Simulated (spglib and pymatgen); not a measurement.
Space group P2₁/c (No. 14); a = 5.361 Å, b = 7.987 Å, c = 9.545 Å, α = 90.00°, β = 112.12°, γ = 90.00°

```tsv
atom	site	symmetry	x	y	z
Na	4e	1	0.4995	0.0002	0.2962
H	4e	1	0.8662	0.0380	0.1321
Se	4e	1	0.0863	0.2746	0.4382
O	4e	1	0.2730	0.1078	0.4507
O	4e	1	0.2314	0.7538	0.1781
O	4e	1	0.1203	0.1567	0.1089
O	4e	1	0.2337	0.4321	0.3614
```

Compute the powder pattern for Cu Kα radiation (λ = 1.54184 Å).

Simulated powder pattern, Cu Kα, λ = 1.54184 Å (kinematic, ideal powder, no thermal factors, no anomalous dispersion; the 30 strongest lines at most, above 1 %, up to 2θ = 90°):

```json
[
 {"2θ (°)": "17.86", "I/Imax (%)": "48", "hkl": "(100)"},
 {"2θ (°)": "20.08", "I/Imax (%)": "16", "hkl": "(002)"},
 {"2θ (°)": "20.22", "I/Imax (%)": "7.5", "hkl": "(-1 1 1)"},
 {"2θ (°)": "21.07", "I/Imax (%)": "48", "hkl": "(110)"},
 {"2θ (°)": "21.29", "I/Imax (%)": "11", "hkl": "(-1 0 2)"},
 {"2θ (°)": "22.26", "I/Imax (%)": "27", "hkl": "(020)"},
 {"2θ (°)": "22.99", "I/Imax (%)": "68", "hkl": "(012)"},
 {"2θ (°)": "24.06", "I/Imax (%)": "100", "hkl": "(-1 1 2)"},
 {"2θ (°)": "26.16", "I/Imax (%)": "11", "hkl": "(111)"},
 {"2θ (°)": "28.69", "I/Imax (%)": "75", "hkl": "(120)"},
 {"2θ (°)": "30.16", "I/Imax (%)": "30", "hkl": "(022)"},
 {"2θ (°)": "30.99", "I/Imax (%)": "6.6", "hkl": "(-1 2 2)"},
 {"2θ (°)": "31.76", "I/Imax (%)": "32", "hkl": "(102)"},
 {"2θ (°)": "35.20", "I/Imax (%)": "8.5", "hkl": "(031)"},
 {"2θ (°)": "35.97", "I/Imax (%)": "12", "hkl": "(-2 1 2)"},
 {"2θ (°)": "37.80", "I/Imax (%)": "14", "hkl": "(-1 0 4)"},
 {"2θ (°)": "37.95", "I/Imax (%)": "23", "hkl": "(210)+(023)"},
 {"2θ (°)": "39.51", "I/Imax (%)": "16", "hkl": "(-1 1 4)+(032)"},
 {"2θ (°)": "40.18", "I/Imax (%)": "18", "hkl": "(-1 3 2)"},
 {"2θ (°)": "42.43", "I/Imax (%)": "12", "hkl": "(014)"},
 {"2θ (°)": "45.42", "I/Imax (%)": "7.1", "hkl": "(040)"},
 {"2θ (°)": "48.68", "I/Imax (%)": "13", "hkl": "(-2 3 2)"},
 {"2θ (°)": "49.27", "I/Imax (%)": "13", "hkl": "(-2 2 4)"},
 {"2θ (°)": "51.51", "I/Imax (%)": "9.2", "hkl": "(-1 3 4)"},
 {"2θ (°)": "52.53", "I/Imax (%)": "6.7", "hkl": "(114)"},
 {"2θ (°)": "53.82", "I/Imax (%)": "11", "hkl": "(222)"},
 {"2θ (°)": "56.41", "I/Imax (%)": "9.8", "hkl": "(-3 2 2)"},
 {"2θ (°)": "56.80", "I/Imax (%)": "8.9", "hkl": "(310)"},
 {"2θ (°)": "64.53", "I/Imax (%)": "6.6", "hkl": "(-2 2 6)"},
 {"2θ (°)": "66.51", "I/Imax (%)": "7.8", "hkl": "(330)"}
]
```

Coordinates from mp-644302 of the Materials Project (computed, not measured). Analysis: spglib and pymatgen, 0.01 Å.
